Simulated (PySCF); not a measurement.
H4Si2, SMILES [SiH2]=[SiH2]. The structure is a stationary point at TPSSh-D3(BJ)/def2-TZVP.

TDDFT-PBE0/def2-TZVPD run with PySCF puts the lowest singlet excitations at 3.87, 4.41, 5.15, 5.22, 5.59, 6.01 eV.

**Question.** What are the lowest excitation roots from ADC(2)/aug-cc-pVDZ (PySCF)? (An estimate is asked for; the answer gives what the named calculation found.)

**Answer.** 4.11, 4.84, 5.18, 5.36, 6.10, 6.11 eV. S1 differs by 0.24 eV (second minus first; roots are paired by order, and the bases may differ).
